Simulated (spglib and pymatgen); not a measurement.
Simulated powder pattern, Co Kα, λ = 1.79026 Å (kinematic, ideal powder, no thermal factors, no anomalous dispersion; the 14 strongest lines at most, above 1 %, up to 2θ = 90°):

| 2θ (°) | I/Imax (%) |
|---|---|
| 39.31 | 100 |
| 39.37 | 33 |
| 45.73 | 86 |
| 66.63 | 29 |
| 66.71 | 29 |
| 80.19 | 15 |
| 80.23 | 30 |
| 80.31 | 15 |
| 84.56 | 16 |
| 84.72 | 5.2 |

Q: Which structure gives this pattern?
(A) Hf4C3N, R-3m, hexagonal axes (No. 166), a = b = 3.2596 Å, c = 31.8845 Å, α = β = 90.00°, γ = 120.00°
(B) Si(CN2)2, Pn-3m, origin choice 1 (No. 224), a = b = c = 6.6844 Å, α = β = γ = 90.00°
(C) Hf3N2O3, Cm (No. 8), a = 10.4160 Å, b = 4.0249 Å, c = 10.4936 Å, α = γ = 90.00°, β = 90.36°
(D) SrHfN2, R-3m, hexagonal axes (No. 166), a = b = 3.3567 Å, c = 17.7661 Å, α = β = 90.00°, γ = 120.00°

A: A, Hf4C3N, R-3m, hexagonal axes (No. 166), a = b = 3.2596 Å, c = 31.8845 Å, α = β = 90.00°, γ = 120.00°

Other candidates: SrHfN2, DFT-relaxed, Materials Project mp-9383; Si(CN2)2, DFT-relaxed, Materials Project mp-30160; Hf3N2O3, DFT-relaxed, Materials Project mp-761033.

Structure: Materials Project mp-1224399, relaxed with DFT. (spglib and pymatgen; tolerance 0.01 Å.)
